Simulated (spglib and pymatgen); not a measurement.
A powder of Mn6PtRh is tetragonal.

Simulated powder pattern, Mo Kα, λ = 0.71073 Å (kinematic, ideal powder, no thermal factors, no anomalous dispersion; the 18 strongest lines at most, above 1 %, up to 2θ = 45°):

```json
[
 {"2θ (°)": "5.32", "I/Imax (%)": "6.8"},
 {"2θ (°)": "10.58", "I/Imax (%)": "17"},
 {"2θ (°)": "10.65", "I/Imax (%)": "8.4"},
 {"2θ (°)": "11.85", "I/Imax (%)": "5.6"},
 {"2θ (°)": "14.98", "I/Imax (%)": "7.6"},
 {"2θ (°)": "15.03", "I/Imax (%)": "15"},
 {"2θ (°)": "18.42", "I/Imax (%)": "100"},
 {"2θ (°)": "21.25", "I/Imax (%)": "33"},
 {"2θ (°)": "21.39", "I/Imax (%)": "16"},
 {"2θ (°)": "23.79", "I/Imax (%)": "4.6"},
 {"2θ (°)": "23.82", "I/Imax (%)": "4.6"},
 {"2θ (°)": "23.92", "I/Imax (%)": "4.6"},
 {"2θ (°)": "26.13", "I/Imax (%)": "7.2"},
 {"2θ (°)": "30.23", "I/Imax (%)": "11"},
 {"2θ (°)": "30.33", "I/Imax (%)": "22"},
 {"2θ (°)": "35.63", "I/Imax (%)": "26"},
 {"2θ (°)": "35.80", "I/Imax (%)": "12"},
 {"2θ (°)": "37.33", "I/Imax (%)": "11"}
]
```

Index the lines and give the lattice centring and cell parameters.

Centring P, a = b = 3.8548 Å, c = 7.6601 Å, α = β = γ = 90.00°. Lines: 5.32° (001), 10.58° (100), 10.65° (002), 11.85° (101), 14.98° (110), 15.03° (102), 18.42° (112), 21.25° (200), 21.39° (004), 23.79° (210), 23.82° (202), 23.92° (104), 26.13° (212), 30.23° (220), 30.33° (204), 35.63° (312), 35.80° (116), 37.33° (224). The structure behind the pattern has space group P4/mmm (No. 123); the lines alone need not fix it.

The structure is the DFT-relaxed one (GGA, GGA+U or r2SCAN) of Materials Project entry mp-1221683. Worked out with spglib and pymatgen to 0.01 Å.
